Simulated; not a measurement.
A working input for Cd2Os (P1, 6 atoms in the cell) (DFT, PBE, plane waves, default PAW files):

Input for the program:
```yaml
# Cd2Os
crystal:
  lattice:
    - [0.000000, 4.248296, 4.248296]
    - [4.248296, 0.000000, 4.248296]
    - [4.248296, 4.248296, 0.000000]
  atoms:
    - { symbol: Cd, position: [0.126956, 0.126674, 0.119968] }
    - { symbol: Cd, position: [0.617858, 0.121327, 0.128971] }
    - { symbol: Cd, position: [0.128934, 0.628365, 0.121570] }
    - { symbol: Cd, position: [0.125547, 0.120960, 0.633540] }
    - { symbol: Os, position: [0.750315, 0.750505, 0.746179] }
    - { symbol: Os, position: [0.500390, 0.502168, 0.499772] }
kpoints:
  mp_grid: { grid: [4, 4, 4] }
hamiltonian:
  xc: pbe
  pseudopotentials: { kind: paw }
scf:
  occupations: { method: fermi_dirac, width: 0.0073 Ry }
output:
  forces: true
  eigenvalues: true
  stress: true
```

The run converged in 7 iterations: free energy E − TS (on the zero of these files) -55777.2795 eV; Fermi level (on the code's own zero) 11.38 eV; pressure -16.69 GPa; largest force (vector length) 0.259 eV/Å. Each of these slips is then made, one at a time:

(1)
```diff
-# Cd2Os
+# Cd5Os2
+    - { symbol: Cd, position: [0.122279, 0.165490, 0.026280] }
```

(2)
```diff
+  max_iter: 40
+  convergence: { dr2_threshold: 1.0e-22 eV }
```

Problem. How does each altered input end?

Solution. 
(1) One atom entered twice. The run ended without a result after 13 iterations.
```
refused after 13 iterations: one_centre_occupation = 4.50e0 (threshold 2.00e0); read on the Cd atom at site 6 (counted from 0), in its partial waves of l = 3. The loop had accepted its state. The figure is how many electrons the atom's PAW partial-wave expansion lays in one spin orbital inside its sphere. Of a state that the partial waves describe, [...]
```

(2) A threshold far tighter than needed, beside a limit on iterations. The run converged in 23 iterations, and against the sound input the free energy is nearly the same (within 1 meV/atom), the pressure stays at -16.69 GPa and the largest force stays at 0.259 eV/Å. It cost iterations: the sound input took 7.

The starting cell was generated: these elements placed on a structure prototype, without a prior relaxation; it need not be a known phase or ordering of this composition. Its atoms were displaced at random. Spin polarisation is off. In the base run, with a pressure of about -17 GPa the cell is away from its equilibrium volume at this level. The program's pressure includes its estimate of the finite-basis (Pulay) stress.

Left out of this page: 3 runs of the series outside the window shown, repeating another row's setting, or not comparable; 2 runs of the series stopped by limits of time or memory.
